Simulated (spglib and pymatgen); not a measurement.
This cell was written in a non-standard basis with a shifted origin.

```cif
data_N5P3
_chemical_formula_sum 'N5 P3'
_space_group_name_H-M_alt 'P 1'
_space_group_IT_number 1
_cell_length_a 7.95092
_cell_length_b 7.02801
_cell_length_c 7.02801
_cell_angle_alpha 37.258
_cell_angle_beta 18.955
_cell_angle_gamma 40.060
loop_
_space_group_symop_operation_xyz
  'x, y, z'
loop_
_atom_site_label
_atom_site_type_symbol
_atom_site_fract_x
_atom_site_fract_y
_atom_site_fract_z
_atom_site_occupancy
N1 N 0.32717 0.92622 0.86394 1
N2 N 0.05355 0.94142 0.66960 1
N3 N 0.44976 0.46155 0.96084 1
N4 N 0.65734 0.25397 0.54568 1
N5 N 0.77993 0.47346 0.95842 1
P1 P 0.87073 0.65951 0.49997 1
P2 P 0.23637 0.29387 0.76869 1
P3 P 0.55355 0.13748 0.97354 1
```

Q: Reduce this cell to its standard setting and name the space group.

A: Orthorhombic, point group mm2, Pearson symbol oI16; the primitive cell holds 8 atoms. Sites, in one of the equivalent choices of origin:

Space group Imm2 (No. 44); a = 2.629 Å, b = 13.058 Å, c = 4.490 Å, α = β = γ = 90.00°

| atom | site | symmetry | x | y | z |
|---|---|---|---|---|---|
| P | 4d | m.. | 0.5000 | 0.1828 | 0.0413 |
| P | 2a | mm2 | 0.0000 | 0.0000 | 0.7021 |
| N | 4d | m.. | 0.0000 | 0.2264 | 0.2645 |
| N | 4d | m.. | 0.0000 | 0.1038 | 0.9224 |
| N | 2b | mm2 | 0.0000 | 0.5000 | 0.0061 |

The structure is the DFT-relaxed one (GGA, GGA+U or r2SCAN) of Materials Project entry mp-1954. (spglib and pymatgen; tolerance 0.01 Å.)
